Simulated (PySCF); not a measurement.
Gas-phase reaction: 6 GeH2Cl2 → 4 GeHCl3 + H2 + 2 GeH3

Computed with PySCF (xtb for GFN2) and rigid-rotor harmonic-oscillator thermochemistry at 1 bar. † marks an energy on the PBE0/def2-TZVP geometry and frequencies; other levels use their own. 6-31G* has spherical d functions here. Open shells (unrestricted): GeH3 (multiplicity 2); the rest are closed-shell singlets. GFN2 has no spin-polarisation term. B3LYP is the form with VWN-RPA correlation. Ge: all electrons, no relativistic terms. GeH3: computed as isolated molecules; such fragments, hydroxides, amides, oligomers or adducts are transient or little studied in the gas. The harmonic model lacks anharmonicity and excited electronic states, which grow with temperature; levels with a mode under 35 cm⁻¹ are left out.

```csv
level,"ΔE electronic, kJ","ΔH°(298 K), kJ","ΔS°(298 K), J/K","ΔG°(2500 K), kJ"
B3LYP/def2-TZVP†,293,274,103,-7
GFN2-xTB,398,377,115,72
HF/6-31G*,278,256,100,-25
M06-2X/def2-TZVP†,274,255,103,-26
PBE/def2-SVP,281,263,106,-22
PBE/def2-TZVP†,284,264,103,-17
PBE0/def2-QZVP†,295,276,103,-5
PBE0/def2-TZVP,294,275,103,-6
ωB97X-V/def2-TZVP†,314,295,103,14
```
ΔH° is lowest at M06-2X/def2-TZVP† and highest at GFN2-xTB. No reference value is set beside these.
